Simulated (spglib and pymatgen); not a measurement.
# SmV$_{2}$BiO$_{8}$ structure problem

Space group I-4m2 (No. 119); a = b = 7.3853 Å, c = 6.4764 Å, α = β = γ = 90.00°

| atom | site | symmetry | x | y | z |
|---|---|---|---|---|---|
| Sm | 2d | -4m2 | 0.5000 | 0.0000 | 0.2500 |
| V | 2c | -4m2 | 0.0000 | 0.5000 | 0.2500 |
| V | 2b | -4m2 | 0.0000 | 0.0000 | 0.5000 |
| Bi | 2a | -4m2 | 0.0000 | 0.0000 | 0.0000 |
| O | 8i | .m. | 0.0000 | 0.3199 | 0.0760 |
| O | 8i | .m. | 0.1828 | 0.0000 | 0.3289 |

With the formal charges Sm +3, V +5, Bi +3, O -2, give the electrostatic site potentials and the Ewald energy per formula unit.

Ewald energy -556.88 eV per SmV2BiO8 (-53730 kJ/mol). Potentials: Sm (2d) -31.07 V, V (2c) -52.13 V, V (2b) -51.97 V, Bi (2a) -30.52 V, O (8i at 0.000, 0.320, 0.076) 25.54 V, O (8i at 0.183, 0.000, 0.329) 25.52 V (zero of potential: the cell average). This is the point-charge term alone, without repulsion, polarisation or covalency.

The structure is the DFT-relaxed one (GGA, GGA+U or r2SCAN) of Materials Project entry mp-1218963. (spglib and pymatgen; tolerance 0.01 Å.)
